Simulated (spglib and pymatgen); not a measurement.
**Cs2RhCl5O in Cmcm**

Space group Cmcm (No. 63); a = 7.4113 Å, b = 17.5495 Å, c = 8.4553 Å, α = 90.00°, β = 90.00°, γ = 90.00°

```tsv
atom	site	symmetry	x	y	z
Cs	4c	m2m	0.0000	0.4698	0.2500
Cs	4c	m2m	0.0000	0.2429	0.7500
Rh	4c	m2m	0.0000	0.1081	0.2500
Cl	4c	m2m	0.0000	0.2461	0.2500
Cl	16h	1	0.2263	0.1125	0.0500
O	4c	m2m	0.0000	0.0058	0.2500
```

Problem. Describe the stacking of atomic layers parallel to (100) and the surface mesh of an ideal cut.

Solution. Surface mesh 8.455 Å × 17.550 Å, angle 90.0°, area 148.39 Å². The stacking repeats (up to a lateral shift) every 3.706 Å. Layers (atoms within 0.1 Å grouped), per mesh:

| layer | height (Å) | atoms | gap to next (Å) |
|---|---|---|---|
| 1 | 0.00 | Cl2 Cs4 O2 Rh2 | 1.68 |
| 2 | 1.68 | Cl4 | 0.35 |
| 3 | 2.03 | Cl4 | 1.68 |

The structure is the DFT-relaxed one (GGA, GGA+U or r2SCAN) of Materials Project entry mp-1105996. Analysis: spglib and pymatgen, 0.01 Å.
